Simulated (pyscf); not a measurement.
Structures and frequencies: ωB97X-D3(BJ)/def2-SVP in PySCF. Correlated levels are frozen-core, on RHF or UHF. ΔMP2 is the change of the MP2 total energy from the triple- to the quadruple-zeta basis. Singlets are restricted, triplets unrestricted.

Singlet (Å):
```xyz
4

C      0.4664     0.1820    -0.0909
S     -0.1583    -0.1408    -1.5908
H      0.5585     1.2926    -0.1088
H     -0.2586    -1.4953    -1.5380
```

Triplet (Å):
```xyz
4

C     -0.3832    -0.5959    -0.0372
S     -1.7207     0.1173     0.7161
H     -0.1340    -1.6529    -0.1979
H     -2.4704     0.4118    -0.3774
```

Q: For these two minima of `[CH][SH]`, which spin state lies lower at CCSD(T)/def2-TZVPP + ΔMP2(QZVPP), and by how much (electronic energies)?

A: The singlet, by 20.4 kcal/mol. Zero-point energy shifts E(triplet) − E(singlet) by -1.1 kcal/mol. :HC–SH [singlet] lies 44.2 kcal/mol over its isomer H₂C=S, and others may lie lower still (electronic energy, ωB97M-D3(BJ)). 

E(triplet) − E(singlet) by level (kcal/mol):

```json
[
 {"level": "ωB97X-D3(BJ)/def2-TZVP", "gap": "+18.9"},
 {"level": "PBE/def2-TZVP", "gap": "+17.4"},
 {"level": "r²SCAN/def2-TZVP", "gap": "+11.8"},
 {"level": "B3LYP-D3(BJ)/def2-TZVP", "gap": "+17.7"},
 {"level": "PBE0-D3(BJ)/def2-TZVP", "gap": "+14.2"},
 {"level": "M06-2X/def2-TZVP", "gap": "+17.5"},
 {"level": "ωB97M-D3(BJ)/def2-TZVP", "gap": "+20.7"},
 {"level": "HF/def2-TZVP", "gap": "-2.7"},
 {"level": "MP2/def2-QZVPP", "gap": "+19.7"},
 {"level": "CCSD/def2-TZVPP", "gap": "+17.0"},
 {"level": "CCSD(T)/def2-TZVPP", "gap": "+19.5"},
 {"level": "CCSD(T)/def2-TZVPP + ΔMP2(QZVPP)", "gap": "+20.4"}
]
```

The triplet is the lowest one reached from the SCF start used. The CCSD(T) − MP2 part came from the unnamed code, without density fitting, on the same reference.
